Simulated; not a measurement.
# Ag(111) with 4 layers of random Ag-Ta, 2x2: scattering by chemical disorder

How strongly does chemical disorder scatter in Ag(111) with 4 layers of random Ag-Ta, 2x2?

Calculated with an electronic-structure code; plane-wave DFT, PBE, PAW files; ballistic transport by layer matching (Landauer), zero bias; PAW set soft_1.

## (1) Starting point

The cell holds 40 atoms: 32 Ag and 8 Ta. Cell: a = 5.779 Å, b = 5.779 Å, c = 23.651 Å, α = 93.5°, β = 86.5°, γ = 120.0°. It derives from Ag. Regions: lead, 24 atoms (24 Ag); scattering region, 16 atoms (8 Ta and 8 Ag). The structure is stacked along c, and the current runs across the ab planes.

## (2) With 4 alloy layers

In 4 layers a share of 0.5 of the sites is given to Ta at random. The layers about the cell's end stay perfect and serve as the lead. Disorder leaves little or no symmetry, which makes such runs dear. Energies from -0.05 to 0.05 eV in steps of 0.05 eV are too few for the program's thermal sum, so it prints no conductance; for a metal the transmission near the Fermi level serves, at a fraction of the cost.

input.yaml reads:

```yaml
crystal:
  lattice:
    - [5.7787594586, 0.0, 0.0]
    - [-2.8893797293, 5.0045524935, 0.0]
    - [1.4446898646, -0.8340920822, 23.5916866996]
  atoms:
    - { symbol: Ag, position: [0.9916666667, 0.0083333333, 0.05] }
    - { symbol: Ag, position: [0.9916666667, 0.5083333333, 0.05] }
    - { symbol: Ag, position: [0.4916666667, 0.0083333333, 0.05] }
    - { symbol: Ag, position: [0.4916666667, 0.5083333333, 0.05] }
    - { symbol: Ag, position: [0.1416666667, 0.3583333333, 0.15] }
    - { symbol: Ag, position: [0.1416666667, 0.8583333333, 0.15] }
    - { symbol: Ag, position: [0.6416666667, 0.3583333333, 0.15] }
    - { symbol: Ag, position: [0.6416666667, 0.8583333333, 0.15] }
    - { symbol: Ag, position: [0.2916666667, 0.2083333333, 0.25] }
    - { symbol: Ag, position: [0.2916666667, 0.7083333333, 0.25] }
    - { symbol: Ag, position: [0.7916666667, 0.2083333333, 0.25] }
    - { symbol: Ag, position: [0.7916666667, 0.7083333333, 0.25] }
    - { symbol: Ta, position: [0.9416666667, 0.0583333333, 0.35] }
    - { symbol: Ag, position: [0.9416666667, 0.5583333333, 0.35] }
    - { symbol: Ag, position: [0.4416666667, 0.0583333333, 0.35] }
    - { symbol: Ag, position: [0.4416666667, 0.5583333333, 0.35] }
    - { symbol: Ta, position: [0.0916666667, 0.4083333333, 0.45] }
    - { symbol: Ag, position: [0.0916666667, 0.9083333333, 0.45] }
    - { symbol: Ta, position: [0.5916666667, 0.4083333333, 0.45] }
    - { symbol: Ta, position: [0.5916666667, 0.9083333333, 0.45] }
    - { symbol: Ta, position: [0.2416666667, 0.2583333333, 0.55] }
    - { symbol: Ag, position: [0.2416666667, 0.7583333333, 0.55] }
    - { symbol: Ag, position: [0.7416666667, 0.2583333333, 0.55] }
    - { symbol: Ag, position: [0.7416666667, 0.7583333333, 0.55] }
    - { symbol: Ta, position: [0.8916666667, 0.1083333333, 0.65] }
    - { symbol: Ta, position: [0.8916666667, 0.6083333333, 0.65] }
    - { symbol: Ag, position: [0.3916666667, 0.1083333333, 0.65] }
    - { symbol: Ta, position: [0.3916666667, 0.6083333333, 0.65] }
    - { symbol: Ag, position: [0.0416666667, 0.4583333333, 0.75] }
    - { symbol: Ag, position: [0.0416666667, 0.9583333333, 0.75] }
    - { symbol: Ag, position: [0.5416666667, 0.4583333333, 0.75] }
    - { symbol: Ag, position: [0.5416666667, 0.9583333333, 0.75] }
    - { symbol: Ag, position: [0.1916666667, 0.3083333333, 0.85] }
    - { symbol: Ag, position: [0.1916666667, 0.8083333333, 0.85] }
    - { symbol: Ag, position: [0.6916666667, 0.3083333333, 0.85] }
    - { symbol: Ag, position: [0.6916666667, 0.8083333333, 0.85] }
    - { symbol: Ag, position: [0.8416666667, 0.1583333333, 0.95] }
    - { symbol: Ag, position: [0.8416666667, 0.6583333333, 0.95] }
    - { symbol: Ag, position: [0.3416666667, 0.1583333333, 0.95] }
    - { symbol: Ag, position: [0.3416666667, 0.6583333333, 0.95] }
kpoints:
  mp_grid: { grid: [4, 4, 1] }
hamiltonian:
  xc: pbe
  pseudopotentials: { kind: paw, paw: { folder: soft_1 } }
scf:
  occupations: { method: fermi_dirac, width: 0.1 }
output:
  transmission: { leads: [[0, 4]], kmesh: [8, 8], e_range: [-0.05, 0.05], de: 0.05 }
  write_potential: true
  write_density: true
  volumetric_format: npy
```

Launch:

```sh
dft run input.yaml --threads 4 --pin off --max-ram 15360MiB --backend cpu --events-out ev --progress --plain --runs-dir out
```

Numbers of over 12 decimals in the logs are rounded to 6 here.

Output:

```text
Engine: dft, x86_64-unknown-linux-gnu
Pseudopotentials: kind: paw
Pseudopotential: Ag, paw, valence charge 19, recommended cutoff 420 eV (normal), soft_1/Ag.paw
Pseudopotential: Ta, paw, valence charge 13, recommended cutoff 420 eV (normal), soft_1/Ta.paw
Functional definition: PBE
  parameter kappa = 0.804
  parameter beta = 0.066725
  exchange = pbe_x(kappa = kappa, mu = beta*pi^2/3)
  correlation = pbe_c(beta = beta)
Crystal: 40 atoms, lattice volume = 682.274 Å³
Basis set: ecut = 420 eV, 13363 PW (Γ)
Bands: 428, of which v1, the nominal top of the filled ones, is band 356 counted from 1 (355 counted from 0)
Symmetry: 1 space group operations
Space group: P1 (ITA 1), of the structure as read, at distance tolerance 8.8e-5 Å
k-points: 10 of 16 (time reversal used)
Non-local potential: Ag, projectors of the file, l = 0: 3, l = 1: 2, l = 2: 2, l = 3: 1
Non-local potential: Ta, projectors of the file, l = 0: 3, l = 1: 2, l = 2: 2, l = 3: 1
PAW form: soft (Blöchl's): semilocal exchange-correlation on the pseudo side does not see the compensation charge
PAW one-centre angular grid: Ag, 590 points (default); XC on 64 Gauss nodes
PAW one-centre angular grid: Ta, 590 points (default); XC on 64 Gauss nodes
Initial density: superposition of atomic densities (chi_scale 0.1, normalization cell, long waves of neutral atoms (reshape's long-wave potential 8.38 eV rms, cloud 3.15 Å wide))
Initial wavefunctions: pseudopotential atomic-orbital guess
Functional: x = pbe(κ = 0.804, μ = 0.219515), c = pbe(β = 0.066725)
SCF iter   1: F=—  HF=-322417.100361 eV  |F-HF|=—  |Δ(HF+E_count)|=         —  Δρ=1.54e-1  dr2=1.50e3  ethr=3.10e-3  ⟨swp⟩=4.0  Hψ=12491  notcnv=0  defer=165
preconditioner: auto → Kerker (q_TF=auto, 2.748 Å⁻¹)  [metal: Δε(μ)=0.015 eV  Ē_g=7.325 eV  σ=0.100 eV  W_gap=0.04  n_scr=254 (ndim 8)  ℏωp=28.1 eV  f_vac=0.000  D(μ)=26.17/eV (n_scr^D=228)]
SCF iter   2: F=—  HF=-322384.158329 eV  |F-HF|=—  |Δ(HF+E_count)|=    3.29e1  Δρ=8.22e-2  dr2=7.93e2  ethr=3.10e-3  ⟨swp⟩=2.1  Hψ=7153  notcnv=0  defer=384
SCF iter   3: F=—  HF=-322360.759089 eV  |F-HF|=—  |Δ(HF+E_count)|=    2.34e1  Δρ=2.81e-2  dr2=1.24e2  ethr=3.10e-3  ⟨swp⟩=2.3  Hψ=5500  notcnv=0  defer=368
SCF iter   4: F=—  HF=-322358.204106 eV  |F-HF|=—  |Δ(HF+E_count)|=    2.55e0  Δρ=1.04e-2  dr2=3.37e0  ethr=3.10e-3  ⟨swp⟩=2.1  Hψ=5145  notcnv=0  defer=400
SCF iter   5: F=—  HF=-322358.011548 eV  |F-HF|=—  |Δ(HF+E_count)|=   1.93e-1  Δρ=3.49e-3  dr2=2.13e0  ethr=4.74e-4  ⟨swp⟩=1.1  Hψ=4931  notcnv=0  defer=400
SCF iter   6: F=—  HF=-322357.952910 eV  |F-HF|=—  |Δ(HF+E_count)|=   5.86e-2  Δρ=1.22e-3  dr2=6.60e-2  ethr=2.99e-4  ⟨swp⟩=1.0  Hψ=3865  notcnv=0  defer=400
SCF iter   7: F=—  HF=-322357.946822 eV  |F-HF|=—  |Δ(HF+E_count)|=   6.09e-3  Δρ=5.08e-4  dr2=1.07e-2  ethr=9.27e-6  ⟨swp⟩=1.7  Hψ=3928  notcnv=0  defer=400
SCF iter   8: F=—  HF=-322357.945643 eV  |F-HF|=—  |Δ(HF+E_count)|=   1.18e-3  Δρ=1.66e-4  dr2=1.98e-3  ethr=1.51e-6  ⟨swp⟩=2.2  Hψ=4858  notcnv=0  defer=400
SCF iter   9: F=—  HF=-322357.945542 eV  |F-HF|=—  |Δ(HF+E_count)|=   1.01e-4  Δρ=4.74e-5  dr2=1.51e-4  ethr=2.78e-7  ⟨swp⟩=2.0  Hψ=3931  notcnv=0  defer=400
SCF iter  10: F=—  HF=-322357.945522 eV  |F-HF|=—  |Δ(HF+E_count)|=   2.01e-5  Δρ=1.47e-5  dr2=2.36e-5  ethr=2.12e-8  ⟨swp⟩=1.0  Hψ=3865  notcnv=0  defer=400
SCF iter  11: F=—  HF=-322357.945636 eV  |F-HF|=—  |Δ(HF+E_count)|=   1.14e-4  Δρ=5.91e-6  dr2=3.48e-6  ethr=3.32e-9  ⟨swp⟩=1.0  Hψ=4280  notcnv=0  defer=410
SCF iter  12: F=—  HF=-322357.945636 eV  |F-HF|=—  |Δ(HF+E_count)|=   1.40e-7  Δρ=3.12e-6  dr2=5.62e-7  ethr=4.89e-10  ⟨swp⟩=1.0  Hψ=3865  notcnv=0  defer=410
SCF iter  13: F=-322357.945636 eV  HF=-322357.945636 eV  |F-HF|=5.80e-8  |Δ(HF+E_count)|=   2.74e-8  Δρ=1.15e-6  dr2=6.06e-8  ethr=1.40e-11  ⟨swp⟩=8.9  Hψ=14687  notcnv=0
SCF 1 converged in 13 iterations: F = -322357.945636 eV  dr2 = 6.06e-8
  greatest PAW one-centre occupation: 1.002 electrons in one spin orbital (limit 2), on the Ag atom at site 17 (counted from 0), in its partial waves of l = 0
transmission: 120 of 1156 steps passed
transmission: 240 of 1156 steps passed
[...]
transmission: 1156 of 1156 steps passed
SCF converged after 13 iterations
Free energy (F): -322357.945636 eV
Harris-Foulkes:  -322357.945636 eV  (|F-HF|=5.80e-8)
Internal energy: -322357.201047 eV  (E = F + TS)
E sigma→0 (E₀):  -322357.573341 eV
Entropy (-TS):   -0.744589 eV (-18.615 meV/atom)
Fermi energy:    17.934628 eV
--- Per-component energies (eV) ---
  E_band       = -8212.570675
  E_kinetic    = 18110.603533
  E_local      = -83113.954391  (includes V_loc(G=0)·N_el)
  E_nonlocal   = 912.201040
  E_hartree    = 40499.347354
  E_xc         = -7671.076160
  E_vxc        = -8327.669004  (∫ρ·V_xc dr)
  E_paw        = -192987.270263  (= ΣΔE_a)
  E_vpaw       = -16792.436379  (= ΣTr[D̂ρ^β])
  E_aug_tail   = 0.012874  (compensation charges beyond the density's cutoff)
  E_ewald      = -98107.065033
  E_smearing   = -0.744589  (= −TS)
  E_closure    = -0.000000  (closes the sum)
  Σ components = -322357.945636   (vs F -322357.945636, Δ=0.00e0)
--- Band table (eV; the first three rows and the last of 10) ---
  k-point 0: bands = [... 352 lower, 17.8446, 17.9052, 18.0211, 18.0368, 18.1294, 18.2977, 18.3274, 18.3809, ... 68 higher]
  k-point 1: bands = [... 352 lower, 17.6795, 17.7905, 17.8455, 17.8779, 17.9533, 18.0944, 18.1506, 18.2002, ... 68 higher]
  k-point 2: bands = [... 352 lower, 17.6121, 17.7410, 17.7912, 17.8450, 17.9523, 18.0334, 18.0898, 18.1394, ... 68 higher]
  k-point 9: bands = [... 352 lower, 17.6589, 17.7321, 17.7513, 17.8571, 17.9663, 18.0308, 18.1221, 18.1966, ... 68 higher]
--- Transmission ---
  basis      : 253 plane waves across, 34 finite elements along
  points     : 34, standing for a mesh of 8 x 8
  energies   : 3 from -0.050000 to 0.050000 eV about the Fermi level, 0.050000 eV apart; the leads are filled to 0.000000 eV, and channels, transmission and decay are at 0.000000 eV
  crystal 0  : Ag4, at the sites [0, 4], period 2.3592 Å, over 14.16 Å; its Hamiltonian steps by up to 32.2 meV: too much for a lead, lay more layers or, if its atoms are ordered, name the step of that order
    offset         : up to 0.0000 Å between an atom of the period and one for which it stands
    channels       : 3.234375e0 a spin
    conductance    : none, the energies end too early or step too widely for 300 K: set another output.transmission.e_range or a lower de, or, where they end at an eighth of basis.ecutwfc, a higher one
  junction   : crystal 0 to crystal 0, 0.70 to 21.93 Å
    transmission   : 1.058657e0 a spin
    conductance    : none, the energies end too early or step too widely for 300 K: set another output.transmission.e_range or a lower de, or, where they end at an eighth of basis.ecutwfc, a higher one
```

It took 4.3 min on 4 threads of Intel Xeon Platinum 8488C (Sapphire Rapids), shared host; peak memory 5.8 GiB; 15 min of CPU time.

This step gave:

```yaml
free_energy: -322357.9456 eV
energy_at_zero_smearing: -322357.5733 eV
fermi_energy: 17.93 eV
cell_area: 28.92 Å²
transmission_per_spin_nearest_the_fermi_level: 1.059
open_channels_per_spin_nearest_the_fermi_level: 3.234
step_of_the_lead_s_potential: 32.2 meV
```

Per spin. Transmission, zone mean against energy, zero at the Fermi level:

| energy (eV) | transmission, zone mean |
| --- | --- |
| -0.0500 | 1.06 |
| 0.0000 | 1.06 |
| 0.0500 | 1.10 |

Per spin. Open channels, zone mean, lead against energy, zero at the Fermi level:

| energy (eV) | open channels, zone mean, lead |
| --- | --- |
| -0.0500 | 3.33 |
| 0.0000 | 3.23 |
| 0.0500 | 3.23 |

Transmission over k1 and k2. At 0.0000 eV from the Fermi level.

Ten even steps from '0' (0.57) to '9' (1.77):
```
77326441
41918031
20167104
67591957
24017610
41308191
71446237
11107011
```
Columns: k1 (b1) from -0.5 to 0.375; rows upwards: k2 (b2) from -0.5 to 0.375.

Open channels over k1 and k2. At 0.0000 eV from the Fermi level.

Ten even steps from '0' (3.00) to '9' (4.00):
```
09009000
00909000
00000000
99900099
00000000
00009090
00009009
90009000
```
Columns: k1 (b1) from -0.5 to 0.375; rows upwards: k2 (b2) from -0.5 to 0.375.

Over the solved energies the transmission per spin lies between 1.06 and 1.10, out of 3.27 channels of the lead on average (up to 3.33). The log calls the step of a lead's potential too much.

## (3) With 8 alloy layers

In 8 layers a share of 0.5 of the sites is given to Ta at random. A fresh draw is used; the growth of the resistance with length is what counts.

System of this step: Ag(111) with 8 layers of random Ag-Ta, 2x2. The cell holds 56 atoms: 40 Ag and 16 Ta. Its edges and angles: a = 5.779 Å, b = 5.779 Å, c = 33.070 Å, α = 87.5°, β = 92.5°, γ = 120.0°. It derives from Ag. Regions: lead, 24 atoms (24 Ag); scattering region, 32 atoms (16 Ag and 16 Ta). The structure is stacked along c, and the current runs across the ab planes.

input.yaml reads:

```yaml
crystal:
  lattice:
    - [5.7787594586, 0.0, 0.0]
    - [-2.8893797293, 5.0045524935, 0.0]
    - [-1.4446898646, 0.8340920822, 33.0283613795]
  atoms:
    - { symbol: Ag, position: [0.005952381, 0.994047619, 0.0357142857] }
    - { symbol: Ag, position: [0.005952381, 0.494047619, 0.0357142857] }
    - { symbol: Ag, position: [0.505952381, 0.994047619, 0.0357142857] }
    - { symbol: Ag, position: [0.505952381, 0.494047619, 0.0357142857] }
    - { symbol: Ag, position: [0.1845238095, 0.3154761905, 0.1071428571] }
    - { symbol: Ag, position: [0.1845238095, 0.8154761905, 0.1071428571] }
    - { symbol: Ag, position: [0.6845238095, 0.3154761905, 0.1071428571] }
    - { symbol: Ag, position: [0.6845238095, 0.8154761905, 0.1071428571] }
    - { symbol: Ag, position: [0.3630952381, 0.1369047619, 0.1785714286] }
    - { symbol: Ag, position: [0.3630952381, 0.6369047619, 0.1785714286] }
    - { symbol: Ag, position: [0.8630952381, 0.1369047619, 0.1785714286] }
    - { symbol: Ag, position: [0.8630952381, 0.6369047619, 0.1785714286] }
    - { symbol: Ag, position: [0.0416666667, 0.9583333333, 0.25] }
    - { symbol: Ag, position: [0.0416666667, 0.4583333333, 0.25] }
    - { symbol: Ag, position: [0.5416666667, 0.9583333333, 0.25] }
    - { symbol: Ta, position: [0.5416666667, 0.4583333333, 0.25] }
    - { symbol: Ta, position: [0.2202380952, 0.2797619048, 0.3214285714] }
    - { symbol: Ag, position: [0.2202380952, 0.7797619048, 0.3214285714] }
    - { symbol: Ta, position: [0.7202380952, 0.2797619048, 0.3214285714] }
    - { symbol: Ag, position: [0.7202380952, 0.7797619048, 0.3214285714] }
    - { symbol: Ta, position: [0.3988095238, 0.1011904762, 0.3928571429] }
    - { symbol: Ta, position: [0.3988095238, 0.6011904762, 0.3928571429] }
    - { symbol: Ag, position: [0.8988095238, 0.1011904762, 0.3928571429] }
    - { symbol: Ta, position: [0.8988095238, 0.6011904762, 0.3928571429] }
    - { symbol: Ag, position: [0.0773809524, 0.9226190476, 0.4642857143] }
    - { symbol: Ag, position: [0.0773809524, 0.4226190476, 0.4642857143] }
    - { symbol: Ag, position: [0.5773809524, 0.9226190476, 0.4642857143] }
    - { symbol: Ta, position: [0.5773809524, 0.4226190476, 0.4642857143] }
    - { symbol: Ta, position: [0.255952381, 0.244047619, 0.5357142857] }
    - { symbol: Ta, position: [0.255952381, 0.744047619, 0.5357142857] }
    - { symbol: Ta, position: [0.755952381, 0.244047619, 0.5357142857] }
    - { symbol: Ta, position: [0.755952381, 0.744047619, 0.5357142857] }
    - { symbol: Ag, position: [0.4345238095, 0.0654761905, 0.6071428571] }
    - { symbol: Ag, position: [0.4345238095, 0.5654761905, 0.6071428571] }
    - { symbol: Ta, position: [0.9345238095, 0.0654761905, 0.6071428571] }
    - { symbol: Ta, position: [0.9345238095, 0.5654761905, 0.6071428571] }
    - { symbol: Ta, position: [0.1130952381, 0.8869047619, 0.6785714286] }
    - { symbol: Ag, position: [0.1130952381, 0.3869047619, 0.6785714286] }
    - { symbol: Ag, position: [0.6130952381, 0.8869047619, 0.6785714286] }
    - { symbol: Ag, position: [0.6130952381, 0.3869047619, 0.6785714286] }
    - { symbol: Ag, position: [0.2916666667, 0.2083333333, 0.75] }
    - { symbol: Ag, position: [0.2916666667, 0.7083333333, 0.75] }
    - { symbol: Ta, position: [0.7916666667, 0.2083333333, 0.75] }
    - { symbol: Ta, position: [0.7916666667, 0.7083333333, 0.75] }
    - { symbol: Ag, position: [0.4702380952, 0.0297619048, 0.8214285714] }
    - { symbol: Ag, position: [0.4702380952, 0.5297619048, 0.8214285714] }
    - { symbol: Ag, position: [0.9702380952, 0.0297619048, 0.8214285714] }
    - { symbol: Ag, position: [0.9702380952, 0.5297619048, 0.8214285714] }
    - { symbol: Ag, position: [0.1488095238, 0.8511904762, 0.8928571429] }
    - { symbol: Ag, position: [0.1488095238, 0.3511904762, 0.8928571429] }
    - { symbol: Ag, position: [0.6488095238, 0.8511904762, 0.8928571429] }
    - { symbol: Ag, position: [0.6488095238, 0.3511904762, 0.8928571429] }
    - { symbol: Ag, position: [0.3273809524, 0.1726190476, 0.9642857143] }
    - { symbol: Ag, position: [0.3273809524, 0.6726190476, 0.9642857143] }
    - { symbol: Ag, position: [0.8273809524, 0.1726190476, 0.9642857143] }
    - { symbol: Ag, position: [0.8273809524, 0.6726190476, 0.9642857143] }
kpoints:
  mp_grid: { grid: [4, 4, 1] }
hamiltonian:
  xc: pbe
  pseudopotentials: { kind: paw, paw: { folder: soft_1 } }
scf:
  occupations: { method: fermi_dirac, width: 0.1 }
output:
  transmission: { leads: [[0, 4]], kmesh: [8, 8], e_range: [-0.05, 0.05], de: 0.05 }
  write_potential: true
  write_density: true
  volumetric_format: npy
```

Output:

```text
[...]
Crystal: 56 atoms, lattice volume = 955.184 Å³
Basis set: ecut = 420 eV, 18759 PW (Γ)
Bands: 581, of which v1, the nominal top of the filled ones, is band 484 counted from 1 (483 counted from 0)
Symmetry: 1 space group operations
[...]
k-points: 10 of 16 (time reversal used)
[...]
SCF iter   1: F=—  HF=-462644.938270 eV  |F-HF|=—  |Δ(HF+E_count)|=         —  Δρ=1.86e-1  dr2=4.19e3  ethr=3.10e-3  ⟨swp⟩=4.0  Hψ=16620  notcnv=0  defer=126
[...]
SCF iter  14: F=-462542.792468 eV  HF=-462542.792468 eV  |F-HF|=2.10e-8  |Δ(HF+E_count)|=   1.16e-8  Δρ=4.35e-7  dr2=2.20e-8  ethr=1.03e-11  ⟨swp⟩=8.6  Hψ=19431  notcnv=0
SCF 1 converged in 14 iterations: F = -462542.792468 eV  dr2 = 2.20e-8
[...]
transmission: 168 of 1666 steps passed
transmission: 336 of 1666 steps passed
[...]
transmission: 1666 of 1666 steps passed
SCF converged after 14 iterations
Free energy (F): -462542.792468 eV
[...]
Internal energy: -462541.585871 eV  (E = F + TS)
E sigma→0 (E₀):  -462542.189169 eV
Entropy (-TS):   -1.206597 eV (-21.546 meV/atom)
Fermi energy:    18.195733 eV
[...]
--- Band table (eV; the first three rows and the last of 10) ---
  k-point 0: bands = [... 480 lower, 18.3013, 18.3466, 18.3599, 18.3956, 18.4981, 18.5154, 18.5474, 18.6088, ... 93 higher]
  k-point 1: bands = [... 480 lower, 18.0850, 18.1417, 18.1571, 18.2198, 18.2857, 18.2921, 18.3664, 18.4511, ... 93 higher]
  k-point 2: bands = [... 480 lower, 17.8591, 17.9514, 17.9773, 18.0566, 18.1557, 18.2060, 18.2353, 18.2428, ... 93 higher]
  k-point 9: bands = [... 480 lower, 17.9721, 18.0128, 18.0364, 18.0838, 18.0929, 18.2380, 18.2789, 18.3088, ... 93 higher]
--- Transmission ---
  basis      : 253 plane waves across, 49 finite elements along
  points     : 34, standing for a mesh of 8 x 8
[...]
channels       : 3.234375e0 a spin
[...]
junction   : crystal 0 to crystal 0, 0.70 to 31.37 Å
    transmission   : 7.312608e-1 a spin
[...]
```

It took 6.8 min on 4 threads; peak memory 9.5 GiB; 26 min of CPU time.

Numbers from this step:

* free energy: -462542.7925 eV
* energy at zero smearing: -462542.1892 eV
* Fermi energy: 18.20 eV
* transmission per spin nearest the Fermi level: 0.7313
* step of the lead's potential: 22.6 meV

Per spin. Transmission, zone mean against energy, zero at the Fermi level:

| energy (eV) | transmission, zone mean |
| --- | --- |
| -0.0500 | 0.757 |
| 0.0000 | 0.731 |
| 0.0500 | 0.694 |

Over the solved energies the transmission per spin lies between 0.694 and 0.757, out of 3.27 channels of the lead on average (up to 3.33).

(Continued in part 2 of 2.)

[Logs are printed without paths, hosts, clocks, repeated set-up lines and the standing remarks that a program may print on its own settings, such as how far it seeks lower states.]

[Hosts, paths, dates, database ids (printed as entryN), source tags and the programs' standing remarks are cut or masked in the printed files.]
